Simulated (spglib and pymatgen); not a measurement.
# KCr2FeO8 in C2/m

Space group C2/m (No. 12); a = 8.8922 Å, b = 5.5576 Å, c = 7.8826 Å, α = 90.00°, β = 93.90°, γ = 90.00°

```tsv
atom	site	symmetry	x	y	z
K	2c	2/m	0.5000	0.5000	0.5000
Cr	4i	m	0.3687	0.0000	0.2063
Fe	2a	2/m	0.0000	0.0000	0.0000
O	4i	m	0.3130	0.0000	0.3981
O	4i	m	0.2224	0.0000	0.0633
O	8j	1	0.4733	0.2496	0.1808
```

### Question
How many optical modes are there at Γ, of which symmetry, and which show in IR and Raman spectra?

### Answer
Point group 2/m, 12 atoms in the primitive cell, 36 modes. Γ = 9Ag + 6Bg + 8Au + 13Bu. Acoustic: Au + 2Bu. IR active: 7Au + 11Bu. Raman active: 9Ag + 6Bg. Silent: none. (Labels as in phonopy's character tables, standard setting.)

Structure: Materials Project mp-558367, relaxed with DFT. By spglib and pymatgen, symprec 0.01 Å.
